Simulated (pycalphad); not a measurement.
An equivalent pycalphad script:

```python
from pycalphad import Database, equilibrium, calculate, variables as v
import numpy as np
db = Database('COST507.tdb')
comps = ['CU', 'Y', 'VA']
phases = ['BCC_A2', 'CU2Y_H', 'CU2Y_R', 'CU4Y', 'CU6Y', 'CU7Y2', 'CUY', 'FCC_A1', 'HCP_A3', 'LIQUID']
eq = equilibrium(db, comps, phases, {v.X('Y'): 0.144, v.T: np.arange(2000, 499, -75), v.P: 101325, v.N: 1}, output=['HM', 'SM'])
```

Source of the numbers: pycalphad with the COST 507 light-alloy database (1999); pressure 1 atm. The database dates from 1999; later assessments differ in places, in temperatures and in the compounds included. Amounts are mole fractions of atoms. Kinetics are ignored, which matters at the lower temperatures.

Results at three of the temperatures:

```
T = 1400.00 K, P = 101325 Pa, N = 1 mol of atoms
G = -91098 J/mol, H = 30950 J/mol, S = 87.18 J/(mol K)  (SER reference)
chemical potentials (J/mol): Cu -78935, Y -163396
phase             fraction      x(Cu)       x(Y)
LIQUID              1.0000     0.8560     0.1440
```

```
T = 1250.00 K, P = 101325 Pa, N = 1 mol of atoms
G = -78294 J/mol, H = 26078 J/mol, S = 83.50 J/(mol K)  (SER reference)
chemical potentials (J/mol): Cu -66362, Y -149221
phase             fraction      x(Cu)       x(Y)
LIQUID              1.0000     0.8560     0.1440
```

```
T = 1025.00 K, P = 101325 Pa, N = 1 mol of atoms
G = -61837 J/mol, H = 6943 J/mol, S = 67.10 J/(mol K)  (SER reference)
chemical potentials (J/mol): Cu -49006, Y -138111
phase             fraction      x(Cu)       x(Y)
CU6Y                1.0000     0.8560     0.1440
```

Changes of the phase set, refined by bisection:

```
T (°C)   phases above   phases below
------  -------------  -------------
928.9          LIQUID  CU4Y + LIQUID
910.7   CU4Y + LIQUID  CU6Y + LIQUID
906.5   CU6Y + LIQUID           CU6Y
271.7            CU6Y  CU6Y + FCC_A1
```

Database names, with the compositions (at.%) that they take in these runs: CU6Y: Cu 85 Y 14. FCC_A1 is fcc.
